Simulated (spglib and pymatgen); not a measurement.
Space group Pnma (No. 62); a = 7.4650 Å, b = 11.8705 Å, c = 11.5050 Å, α = β = γ = 90.00°

```
atom  site  symmetry       x       y       z
----  ----  --------  ------  ------  ------
Pr      8d         1  0.1468  0.0492  0.3905
Pr      4c       .m.  0.0914  0.2500  0.6585
Pr      4c       .m.  0.2292  0.2500  0.0316
Te      4c       .m.  0.4168  0.2500  0.2747
Te      8d         1  0.0657  0.5796  0.1361
N       8d         1  0.0529  0.6220  0.4678
```

Problem. How many optical modes are there at Γ, of which symmetry, and which show in IR and Raman spectra?

Solution. Point group mmm, 36 atoms in the primitive cell, 108 modes. Γ = 15Ag + 12B1g + 15B2g + 12B3g + 12Au + 15B1u + 12B2u + 15B3u. Acoustic: B1u + B2u + B3u. IR active: 14B1u + 11B2u + 14B3u. Raman active: 15Ag + 12B1g + 15B2g + 12B3g. Silent: 12Au. (Labels as in phonopy's character tables, standard setting.)

Structure: Materials Project mp-570623, relaxed with DFT. Worked out with spglib and pymatgen to 0.01 Å.
